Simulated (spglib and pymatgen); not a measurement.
```
CELL_PARAMETERS angstrom
      5.90191     0.00000     0.00000
     -2.95096     5.11120     0.00000
      0.00000     0.00000     7.28604
ATOMIC_POSITIONS crystal
  Ba 0.66667 0.33333 0.32296
  Ba 0.33333 0.66667 0.67704
  Ba 0.00000 0.00000 0.00000
  Ca 0.00000 0.00000 0.50000
  Ru 0.33333 0.66667 0.16581
  Ru 0.66667 0.33333 0.83419
  O  0.82161 0.17839 0.68646
  O  0.17839 0.82161 0.31354
  O  0.82161 0.64322 0.68646
  O  0.17839 0.35678 0.31354
  O  0.35678 0.17839 0.68646
  O  0.64322 0.82161 0.31354
  O  0.50000 0.00000 0.00000
  O  0.00000 0.50000 0.00000
  O  0.50000 0.50000 0.00000
```

Q: Give the reciprocal lattice vectors (with 2π) and the volume of the Brillouin zone.

A: rows in 1/Å:
```
1.0646  0.6146  0.0000
0.0000  1.2293  0.0000
0.0000  0.0000  0.8624
```

Zone volume 1.129 Å⁻³.

Q: How many irreducible k-points remain of a Γ-centred 5×5×3 mesh, with time reversal?

A: 12 of 75.

Coordinates from mp-12832 of the Materials Project (computed, not measured). (spglib and pymatgen; tolerance 0.01 Å.)
